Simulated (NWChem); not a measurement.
```tsv
	SMILES	formula	geometry optimised at
A	C[O][GaH][OH]	CH5GaO2	PBE0/def2-SVP
B	[PH2][GaH2]	GaPH4	PBE0/def2-SVP
C	[OH][Ge][Cl]	GeHOCl, singlet	PBE0/def2-SVP
D	B(Cl)I	BHICl	PBE-D3(BJ)/def2-SVP
```

Q: Rank by static isotropic polarisability, lowest first, as NWChem gives it at BHandHLYP/def2-SVPD; def2 core potentials past Kr. Flexible species stand in one conformer each, which need not be the lowest.

A: A (46.6 bohr³), C (49.6 bohr³), B (59.9 bohr³), D (62.4 bohr³)
